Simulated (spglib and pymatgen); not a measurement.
```cif
data_Ga2Ni6
_chemical_formula_sum 'Ga2 Ni6'
_space_group_name_H-M_alt 'P63/mmc'
_space_group_IT_number 194
_space_group_name_Hall '-P 6c 2c'
_cell_length_a 5.02262
_cell_length_b 5.02262
_cell_length_c 4.06191
_cell_angle_alpha 90.000
_cell_angle_beta 90.000
_cell_angle_gamma 120.000
loop_
_atom_site_label
_atom_site_type_symbol
_atom_site_symmetry_multiplicity
_atom_site_Wyckoff_symbol
_atom_site_fract_x
_atom_site_fract_y
_atom_site_fract_z
_atom_site_occupancy
Ga1 Ga 2 d 0.66667 0.33333 0.25000 1
Ni1 Ni 6 h 0.16417 0.32833 0.25000 1
```

Decompose the zone-centre vibrations into irreducible representations and say which are IR or Raman active.

Point group 6/mmm, 8 atoms in the primitive cell, 24 modes. Γ = A1g + A2g + 2B1g + E1g + 3E2g + 2A2u + B1u + B2u + 3E1u + E2u. Acoustic: A2u + E1u. IR active: A2u + 2E1u. Raman active: A1g + E1g + 3E2g. Silent: A2g + 2B1g + B1u + B2u + E2u. (Labels as in phonopy's character tables, standard setting.)

The structure is the DFT-relaxed one (GGA, GGA+U or r2SCAN) of Materials Project entry mp-1184058. By spglib and pymatgen, symprec 0.01 Å.
